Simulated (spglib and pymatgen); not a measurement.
**Al(CoSi)2 in P-3m1**

Space group P-3m1 (No. 164); a = b = 3.8894 Å, c = 4.5877 Å, α = β = 90.00°, γ = 120.00°

| atom | site | symmetry | x | y | z |
|---|---|---|---|---|---|
| Al | 1a | -3m. | 0.0000 | 0.0000 | 0.0000 |
| Co | 2d | 3m. | 0.6667 | 0.3333 | 0.1621 |
| Si | 2d | 3m. | 0.3333 | 0.6667 | 0.3481 |

All Al atoms are moved by 0.15 Å along [100], the rest is kept.

Q: What space group results, and how do the sites split?

A: Monoclinic, point group 2 (order 2, from 12), Pearson symbol mS10. Geometry alone; nothing is said of energy. Sites in one of the equivalent settings:

Space group C2 (No. 5); a = 6.737 Å, b = 3.889 Å, c = 4.588 Å, α = 90.00°, β = 90.00°, γ = 90.00°

| atom | site | symmetry | x | y | z |
|---|---|---|---|---|---|
| Al | 2a | 2 | 0.0000 | 0.9614 | 0.0000 |
| Co | 4c | 1 | 0.1667 | 0.5000 | 0.1621 |
| Si | 4c | 1 | 0.3333 | 0.0000 | 0.3481 |

The structure is the DFT-relaxed one (GGA, GGA+U or r2SCAN) of Materials Project entry mp-10010. (spglib and pymatgen; tolerance 0.01 Å.)
